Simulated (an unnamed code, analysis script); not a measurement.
# ZrMnP: spin spirals and exchange

Aim: the energy of ZrMnP as its moments wind into spirals of wavevector q.

Main program and level: unnamed code; PBE, PAW set soft_1.

### Step 1. The structure

The structure is orthorhombic, space group Pnma (No. 62). Conventional cell: a = 6.448 Å, b = 3.631 Å, c = 7.588 Å, α = 90.00°, β = 90.00°, γ = 90.00°. Nearest to Zr lie 5 P at 2.67 to 2.75 Å and 5 Mn at 2.91 to 2.99 Å. Nearest to Mn lie 4 P at 2.40 to 2.51 Å and 2 Mn at 2.67 Å and 5 Zr at 2.91 to 2.99 Å. Nearest to P lie 4 Mn at 2.40 to 2.51 Å and 5 Zr at 2.67 to 2.75 Å. Farther neighbours are not listed.

The cell comes from the Materials Project, a database of computed structures, and the real compound, where it exists, may take another one.

The cell of this run holds 12 atoms, 4 of them with a starting moment; values «a cell» refer to the cell of the run in question.

### Step 2. Collinear start 1: ferro ++++

The order that a run ends on hangs on its start, so several orders are typed and the lowest is carried on.

The input, input.yaml:

```yaml
crystal:
  lattice:
    - [6.4484385102, 0.0, 0.0]
    - [0.0, 3.63143121, 0.0]
    - [0.0, 0.0, 7.5877317903]
  atoms:
    - { symbol: Zr, position: [0.03299612, 0.25, 0.32388589] }
    - { symbol: Zr, position: [0.53299612, 0.25, 0.17611411] }
    - { symbol: Zr, position: [0.46700388, 0.75, 0.82388589] }
    - { symbol: Zr, position: [0.96700388, 0.75, 0.67611411] }
    - { symbol: Mn, position: [0.86521084, 0.75, 0.05990145], spin: 3.5 }
    - { symbol: Mn, position: [0.63478916, 0.25, 0.55990145], spin: 3.5 }
    - { symbol: Mn, position: [0.36521084, 0.75, 0.44009855], spin: 3.5 }
    - { symbol: Mn, position: [0.13478916, 0.25, 0.94009855], spin: 3.5 }
    - { symbol: P, position: [0.76514632, 0.25, 0.87225216] }
    - { symbol: P, position: [0.26514631, 0.25, 0.62774784] }
    - { symbol: P, position: [0.23485368, 0.75, 0.12774784] }
    - { symbol: P, position: [0.73485368, 0.75, 0.37225216] }
magnetization:
  spin_polarized: true
kpoints:
  mp_grid: { grid: [4, 8, 4] }
hamiltonian:
  xc: pbe
  pseudopotentials: { kind: paw, paw: { folder: soft_1 } }
scf:
  occupations: { method: fermi_dirac, width: 0.05 }
  max_iter: 120
  convergence: { dr2_threshold: 1.0e-08 }
  lower_state_search: "off"
output:
  write_density: true
  write_potential: true
  elf: true
  volumetric_format: npy
```

Launch:

```sh
$ dft run input.yaml --threads 2 --pin off --max-ram 5632MiB --backend cpu --events-out ev --progress --plain --runs-dir out
```

Numbers of over 12 decimals in the logs are rounded to 6 here.

Log:

```text
Engine: dft, aarch64-unknown-linux-gnu
Pseudopotentials: kind: paw
Pseudopotential: Zr, paw, valence charge 12, recommended cutoff 420 eV (normal), soft_1/Zr.paw
Pseudopotential: Mn, paw, valence charge 15, recommended cutoff 420 eV (normal), soft_1/Mn.paw
Pseudopotential: P, paw, valence charge 5, recommended cutoff 420 eV (normal), soft_1/P.paw
Functional definition: PBE
  parameter kappa = 0.804
  parameter beta = 0.066725
  exchange = pbe_x(kappa = kappa, mu = beta*pi^2/3)
  correlation = pbe_c(beta = beta)
Crystal: 12 atoms, lattice volume = 177.682 Å³
Basis set: ecut = 420 eV, 3473 PW (Γ)
Bands: 86, of which v1, the nominal top of the filled ones, is band 64 counted from 1 (63 counted from 0)
Symmetry: 8 space group operations
Space group: Pnma (ITA 62), of the structure as read, at distance tolerance 5.6e-5 Å
Magnetic group: BNS 62.441 (UNI 539), of the structure as read, at distance tolerance 5.6e-5 Å
k-points: 45 of 128
Non-local potential: Zr, projectors of the file, l = 0: 3, l = 1: 2, l = 2: 2, l = 3: 1
Non-local potential: Mn, projectors of the file, l = 0: 3, l = 1: 2, l = 2: 3, l = 3: 1
Non-local potential: P, projectors of the file, l = 0: 2, l = 1: 2, l = 2: 1
PAW form: soft (Blöchl's): semilocal exchange-correlation on the pseudo side does not see the compensation charge
PAW one-centre angular grid: Zr, 590 points (default); XC on 64 Gauss nodes
PAW one-centre angular grid: Mn, 590 points (default); XC on 64 Gauss nodes
PAW one-centre angular grid: P, 110 points (default); XC on 64 Gauss nodes
Initial density: superposition of atomic densities (chi_scale 0.1, normalization cell, long waves kept (reshape's long-wave potential 0.00 eV rms))
Starting moments: Σ|m| = 14 μB on 4 of 12 sites
Initial wavefunctions: pseudopotential atomic-orbital guess
Functional: x = pbe(κ = 0.804, μ = 0.219515), c = pbe(β = 0.066725)
SCF iter   1: F=—  HF=-35369.038706 eV  |F-HF|=—  |Δ(HF+E_count)|=         —  Δρ=1.11e-1 (↑3.22e-2 ↓1.11e-1)  dr2=4.50e1  dr2_m=3.48e0  M=8.413 μB ∫|m|=10.604 μB  β_m=0.30  ethr=3.10e-3  ⟨swp⟩=6.0  Hψ=28829  notcnv=0  defer=9
preconditioner: auto → Kerker (q_TF=auto, 2.583 Å⁻¹)  [metal: Δε(μ)=0.004 eV  Ē_g=12.610 eV  σ=0.050 eV  W_gap=0.02  n_scr=48 (ndim 8)  ℏωp=26.1 eV  f_vac=0.000  D(μ)=5.52/eV (n_scr^D=38)]
spin=Collinear: Kerker preconditioning applied to the charge; magnetization (m = ρ↑ − ρ↓) channel mixes plain (no charge-response kernel on spin).
SCF iter   2: F=—  HF=-35366.410654 eV  |F-HF|=—  |Δ(HF+E_count)|=    2.63e0  Δρ=7.28e-2 (↑7.28e-2 ↓2.66e-2)  dr2=3.88e0  dr2_m=3.62e0  M=8.572 μB ∫|m|=11.309 μB  β_m=0.30  ethr=3.10e-3  ⟨swp⟩=3.0  Hψ=16012  notcnv=0  defer=914
SCF iter   3: F=—  HF=-35366.074067 eV  |F-HF|=—  |Δ(HF+E_count)|=   3.37e-1  Δρ=3.88e-2 (↑3.00e-2 ↓3.88e-2)  dr2=1.75e0  dr2_m=1.77e0  M=8.366 μB ∫|m|=11.098 μB  β_m=0.30  ethr=3.03e-3  ⟨swp⟩=2.4  Hψ=11213  notcnv=0  defer=859
Mixer restart at iter 3: flushing history
spin-set hold released at iteration 3 (the charge has settled, or the pull on large starting moments outlasts its swing): the magnetisation degrees of freedom join the quasi-Newton model from the next iteration; the mixer history was flushed
SCF iter   4: F=—  HF=-35366.099369 eV  |F-HF|=—  |Δ(HF+E_count)|=   2.53e-2  Δρ=2.88e-2 (↑2.88e-2 ↓2.61e-2)  dr2=6.02e-1  dr2_m=1.13e0  M=8.244 μB ∫|m|=10.878 μB  β_m=0.65  ethr=1.37e-3  ⟨swp⟩=1.5  Hψ=7282  notcnv=0  defer=855
SCF iter   5: F=—  HF=-35366.852497 eV  |F-HF|=—  |Δ(HF+E_count)|=   7.53e-1  Δρ=3.26e-2 (↑2.67e-2 ↓3.26e-2)  dr2=7.14e0  dr2_m=2.09e-2  M=8.029 μB ∫|m|=10.104 μB  β_m=0.37  ethr=4.71e-4  ⟨swp⟩=2.9  Hψ=14518  notcnv=0  defer=861  recentre
SCF iter   6: F=—  HF=-35366.229866 eV  |F-HF|=—  |Δ(HF+E_count)|=   6.23e-1  Δρ=1.21e-2 (↑1.21e-2 ↓2.45e-3)  dr2=1.90e-1  dr2_m=7.50e-2  M=7.990 μB ∫|m|=10.096 μB  β_m=0.57  ethr=4.71e-4  ⟨swp⟩=3.0  Hψ=16045  notcnv=0  defer=906
SCF iter   7: F=—  HF=-35366.236765 eV  |F-HF|=—  |Δ(HF+E_count)|=   6.90e-3  Δρ=1.61e-3 (↑1.16e-3 ↓1.61e-3)  dr2=1.92e-3  dr2_m=2.96e-3  M=7.898 μB ∫|m|=9.723 μB  β_m=0.74  ethr=1.48e-4  ⟨swp⟩=2.4  Hψ=9329  notcnv=0  defer=906
SCF iter   8: F=—  HF=-35366.239397 eV  |F-HF|=—  |Δ(HF+E_count)|=   2.63e-3  Δρ=1.13e-3 (↑4.11e-4 ↓1.13e-3)  dr2=4.13e-3  dr2_m=3.21e-4  M=7.877 μB ∫|m|=9.604 μB  β_m=0.87  ethr=1.50e-6  ⟨swp⟩=2.2  Hψ=11075  notcnv=0  defer=906
SCF iter   9: F=—  HF=-35366.239799 eV  |F-HF|=—  |Δ(HF+E_count)|=   4.02e-4  Δρ=2.83e-4 (↑2.83e-4 ↓9.52e-5)  dr2=1.23e-4  dr2_m=4.76e-5  M=7.866 μB ∫|m|=9.539 μB  β_m=0.94  ethr=1.50e-6  ⟨swp⟩=2.1  Hψ=8961  notcnv=0  defer=906
SCF iter  10: F=—  HF=-35366.239851 eV  |F-HF|=—  |Δ(HF+E_count)|=   5.17e-5  Δρ=1.84e-4 (↑1.84e-4 ↓1.30e-4)  dr2=2.27e-4  dr2_m=1.45e-6  M=7.861 μB ∫|m|=9.516 μB  β_m=0.94  ethr=9.62e-8  ⟨swp⟩=2.0  Hψ=9377  notcnv=0  defer=906
SCF iter  11: F=—  HF=-35366.239837 eV  |F-HF|=—  |Δ(HF+E_count)|=   1.40e-5  Δρ=1.17e-5 (↑8.78e-6 ↓1.17e-5)  dr2=4.05e-7  dr2_m=1.04e-7  M=7.861 μB ∫|m|=9.514 μB  β_m=0.90  ethr=9.62e-8  ⟨swp⟩=2.0  Hψ=7974  notcnv=0  defer=906
SCF iter  12: F=—  HF=-35366.239835 eV  |F-HF|=—  |Δ(HF+E_count)|=   1.79e-6  Δρ=2.41e-6 (↑2.19e-6 ↓2.41e-6)  dr2=3.28e-8  dr2_m=1.92e-9  M=7.861 μB ∫|m|=9.515 μB  β_m=0.95  ethr=3.16e-10  ⟨swp⟩=2.0  Hψ=11558  notcnv=0  defer=906
SCF iter  13: F=—  HF=-35366.239835 eV  |F-HF|=—  |Δ(HF+E_count)|=   2.91e-9  Δρ=2.88e-6 (↑2.88e-6 ↓1.04e-6)  dr2=3.19e-8  dr2_m=1.59e-9  M=7.861 μB ∫|m|=9.515 μB  β_m=0.97  ethr=7.81e-12  ⟨swp⟩=10.7  Hψ=24537  notcnv=0
SCF iter  14: F=-35366.239835 eV  HF=-35366.239835 eV  |F-HF|=2.04e-9  |Δ(HF+E_count)|=   1.69e-9  Δρ=6.56e-7 (↑6.56e-7 ↓3.74e-7)  dr2=2.05e-9  dr2_m=3.91e-11  M=7.861 μB ∫|m|=9.515 μB  ethr=7.81e-12  ⟨swp⟩=1.0  Hψ=15463  notcnv=0
SCF 1 converged in 14 iterations: F = -35366.239835 eV  dr2 = 2.05e-9
  greatest PAW one-centre occupation: 1.000 electrons in one spin orbital (limit 2), on the Mn atom at site 7 (counted from 0), in its partial waves of l = 1
SCF converged after 14 iterations
Magnetization: 7.8611 μB (67.9305 up, 60.0695 down)
Absolute magnetization: 9.5223 μB (∫|ρ↑−ρ↓|, with the PAW one-centre terms)
Spin contamination: 0.5368 ħ² per cell (⟨S²⟩ above its minimum at these occupations)
Per-site moments (μB) at R_I (Å): [(-0.079114, 1.101284), (-0.079114, 1.101284), (-0.079114, 1.101284), (-0.079114, 1.101284), (2.006864, 0.988321), (2.006864, 0.988321), (2.006864, 0.988321), (2.006864, 0.988321), (-0.018917, 0.988321), (-0.018917, 0.988321), (-0.018917, 0.988321), (-0.018917, 0.988321)]
Free energy (F): -35366.239835 eV
Harris-Foulkes:  -35366.239835 eV  (|F-HF|=2.04e-9)
Internal energy: -35366.203594 eV  (E = F + TS)
E sigma→0 (E₀):  -35366.221715 eV
Entropy (-TS):   -0.036241 eV (-3.020 meV/atom)
Fermi energy:    16.079616 eV
--- Per-component energies (eV) ---
  E_band       = -999.922568
  E_kinetic    = 2845.353912
  E_local      = -11860.379591  (includes V_loc(G=0)·N_el)
  E_nonlocal   = 2256.731413
  E_hartree    = 4564.058179
  E_xc         = -1363.412338
  E_vxc        = -1555.945533  (∫ρ·V_xc dr)
  E_paw        = -19400.416758  (= ΣΔE_a)
  E_vpaw       = -1813.804760  (= ΣTr[D̂ρ^β])
  E_aug_tail   = 0.000312  (compensation charges beyond the density's cutoff)
  E_ewald      = -12408.138722
  E_smearing   = -0.036241  (= −TS)
  E_closure    = 0.000000  (closes the sum)
  Σ components = -35366.239835   (vs F -35366.239835, Δ=0.00e0)
--- Band table (eV; the first three rows and the last of 90) ---
  k-point 0 ↑: bands = [... 60 lower, 15.0090, 15.1083, 15.2177, 15.3284, 15.5028, 15.6021, 15.6924, 16.2481, ... 18 higher]
  k-point 1 ↑: bands = [... 60 lower, 14.8033, 15.0995, 15.1903, 15.3710, 15.5751, 15.6098, 15.8480, 16.1637, ... 18 higher]
  k-point 2 ↑: bands = [... 60 lower, 14.7173, 14.7173, 15.4013, 15.4013, 15.5620, 15.5620, 16.0918, 16.0918, ... 18 higher]
  k-point 44 ↓: bands = [... 60 lower, 16.7652, 16.7652, 16.7652, 16.7652, 17.0624, 17.0624, 17.0624, 17.0624, ... 18 higher]
```

Elapsed: 88 s, on 2 threads of Arm Neoverse V1, shared host; peak memory 1 GiB; 2.9 min of CPU time.

It ends ferromagnetic, with 2.01 μB on the largest site.

### Step 3. Collinear start 2: antiferro +--+

A self-consistent run from these starting moments shows which magnetic state they lead to.

input.yaml, as its differences from that of step 2:

```diff
@@ -11,4 +11,4 @@
     - { symbol: Mn, position: [0.86521084, 0.75, 0.05990145], spin: 3.5 }
-    - { symbol: Mn, position: [0.63478916, 0.25, 0.55990145], spin: 3.5 }
-    - { symbol: Mn, position: [0.36521084, 0.75, 0.44009855], spin: 3.5 }
+    - { symbol: Mn, position: [0.63478916, 0.25, 0.55990145], spin: -3.5 }
+    - { symbol: Mn, position: [0.36521084, 0.75, 0.44009855], spin: -3.5 }
     - { symbol: Mn, position: [0.13478916, 0.25, 0.94009855], spin: 3.5 }
@@ -30,6 +30 @@
   lower_state_search: "off"
-output:
-  write_density: true
-  write_potential: true
-  elf: true
-  volumetric_format: npy
```

Log:

```text
[...]
Crystal: 12 atoms, lattice volume = 177.682 Å³
Basis set: ecut = 420 eV, 3473 PW (Γ)
Bands: 86, of which v1, the nominal top of the filled ones, is band 64 counted from 1 (63 counted from 0)
Symmetry: 4 space group operations
[...]
k-points: 50 of 128
[...]
Starting moments: Σ|m| = 14 μB on 4 of 12 sites
[...]
Free energy (F): -35366.113278 eV
[...]
Internal energy: -35366.056912 eV  (E = F + TS)
E sigma→0 (E₀):  -35366.085095 eV
Entropy (-TS):   -0.056366 eV (-4.697 meV/atom)
Fermi energy:    16.045771 eV
[...]
[key lines of the parts left out:]
SCF converged after 14 iterations
Magnetization: 0.0000 μB (64.0000 up, 64.0000 down)
```

It took 89 s on 2 threads; peak memory 1.2 GiB.

It ends antiferromagnetic, with 2.00 μB on the largest site.

### Step 4. Collinear start 3: antiferro +-+-

A self-consistent run from these starting moments shows which magnetic state they lead to.

input.yaml, as its differences from that of step 3:

```diff
@@ -12,4 +12,4 @@
     - { symbol: Mn, position: [0.63478916, 0.25, 0.55990145], spin: -3.5 }
-    - { symbol: Mn, position: [0.36521084, 0.75, 0.44009855], spin: -3.5 }
-    - { symbol: Mn, position: [0.13478916, 0.25, 0.94009855], spin: 3.5 }
+    - { symbol: Mn, position: [0.36521084, 0.75, 0.44009855], spin: 3.5 }
+    - { symbol: Mn, position: [0.13478916, 0.25, 0.94009855], spin: -3.5 }
     - { symbol: P, position: [0.76514632, 0.25, 0.87225216] }
```

Log:

```text
[...]
Crystal: 12 atoms, lattice volume = 177.682 Å³
Basis set: ecut = 420 eV, 3473 PW (Γ)
Bands: 86, of which v1, the nominal top of the filled ones, is band 64 counted from 1 (63 counted from 0)
Symmetry: 4 space group operations
[...]
k-points: 45 of 128 (time reversal used)
[...]
Starting moments: Σ|m| = 14 μB on 4 of 12 sites
[...]
Free energy (F): -35365.571431 eV
[...]
Internal energy: -35365.467028 eV  (E = F + TS)
E sigma→0 (E₀):  -35365.519230 eV
Entropy (-TS):   -0.104403 eV (-8.700 meV/atom)
Fermi energy:    16.096065 eV
[...]
[key lines of the parts left out:]
SCF converged after 18 iterations
Magnetization: -0.0003 μB (63.9999 up, 64.0001 down)
```

Elapsed: 2.6 min, on 2 threads; peak memory 1.1 GiB; 5.2 min of CPU time.

It ends antiferromagnetic, with 1.88 μB on the largest site.

### Step 5. The collinear states

| typed order | atoms | final state | energy (meV/atom) | largest moment (μB) |
| --- | --- | --- | --- | --- |
| ferro ++++ | 12 | ferromagnetic | 0.00 | 2.01 |
| antiferro +--+ | 12 | antiferromagnetic | 10.55 | 2.00 |
| antiferro +-+- | 12 | antiferromagnetic | 55.70 | 1.88 |

The session goes on from the lowest state with moments found, typed ferro ++++.

Spin moment in the atom's sphere by atom:

| atom | spin moment in the atom's sphere (μB) |
| --- | --- |
| Zr1 | -0.08 |
| Zr2 | -0.08 |
| Zr3 | -0.08 |
| Zr4 | -0.08 |
| Mn5 | 2.01 |
| Mn6 | 2.01 |
| Mn7 | 2.01 |
| Mn8 | 2.01 |
| P9 | -0.02 |
| P10 | -0.02 |
| P11 | -0.02 |
| P12 | -0.02 |

Tables count atoms from 1; parts of the log count from 0.

### Step 6. Denser mesh

Levels at the Fermi energy are partly filled, so moments and energy differences can hang on the k-mesh, and the state is solved again on a denser one.

input.yaml, as its differences from that of step 4:

```diff
@@ -10,6 +10,6 @@
     - { symbol: Zr, position: [0.96700388, 0.75, 0.67611411] }
-    - { symbol: Mn, position: [0.86521084, 0.75, 0.05990145], spin: 3.5 }
-    - { symbol: Mn, position: [0.63478916, 0.25, 0.55990145], spin: -3.5 }
-    - { symbol: Mn, position: [0.36521084, 0.75, 0.44009855], spin: 3.5 }
-    - { symbol: Mn, position: [0.13478916, 0.25, 0.94009855], spin: -3.5 }
+    - { symbol: Mn, position: [0.86521084, 0.75, 0.05990145], spin: 2.01 }
+    - { symbol: Mn, position: [0.63478916, 0.25, 0.55990145], spin: 2.01 }
+    - { symbol: Mn, position: [0.36521084, 0.75, 0.44009855], spin: 2.01 }
+    - { symbol: Mn, position: [0.13478916, 0.25, 0.94009855], spin: 2.01 }
     - { symbol: P, position: [0.76514632, 0.25, 0.87225216] }
@@ -21,3 +21,3 @@
 kpoints:
-  mp_grid: { grid: [4, 8, 4] }
+  mp_grid: { grid: [6, 11, 5] }
 hamiltonian:
@@ -30 +30,9 @@
   lower_state_search: "off"
+basis:
+  ecutwfc: 420.0
+checkpoint:
+  read: start
+  write: ck
+  compress: false
+  write_wavefunctions: false
+  write_every: 100000
```

Launch:

```sh
$ dft run input.yaml --threads 4 --pin off --max-ram 11264MiB --backend cpu --events-out ev --progress --plain --runs-dir out
```

Log:

```text
[...]
Free energy (F): -35366.243423 eV
[...]
Internal energy: -35366.210965 eV  (E = F + TS)
E sigma→0 (E₀):  -35366.227194 eV
Entropy (-TS):   -0.032458 eV (-2.705 meV/atom)
Fermi energy:    16.086341 eV
[...]
[key lines of the parts left out:]
SCF converged after 7 iterations
Magnetization: 7.9031 μB (67.9515 up, 60.0485 down)
```

Wall time 44 s (4 threads); peak memory 1.5 GiB.

Spin moment in the atom's sphere by atom:

```
atom  spin moment in the atom's sphere (μB)
 Zr1                                  -0.08
 Zr2                                  -0.08
 Zr3                                  -0.08
 Zr4                                  -0.08
 Mn5                                   2.01
 Mn6                                   2.01
 Mn7                                   2.01
 Mn8                                   2.01
  P9                                  -0.02
 P10                                  -0.02
 P11                                  -0.02
 P12                                  -0.02
```

The run ends ferromagnetic, with a net moment of 7.90 μB a cell.

Each spiral starts from these moments, tilted 90° from the rotation axis z (a flat spiral), with their directions locked in the turning frame; energies are taken at the locked directions, corrected for the field of the lock. Spin–orbit coupling is switched off, so the energy does not depend on how the axis lies in the crystal. The folder named start holds the saved collinear state, from which each run begins.

The runs on spinors take the mesh 4×8×4.

(Part 1 of 2 ends here.)

[Logs and program files are shortened in this print: banners, set-up blocks, solver, clock and traceback lines can be left out without a mark of their own.]

[Logs are printed without paths, hosts, clocks, repeated set-up lines and the standing remarks that a program may print on its own settings, such as how far it seeks lower states.]

[Hosts, paths, dates, database ids (printed as entryN), source tags and the programs' standing remarks are cut or masked in the printed files.]
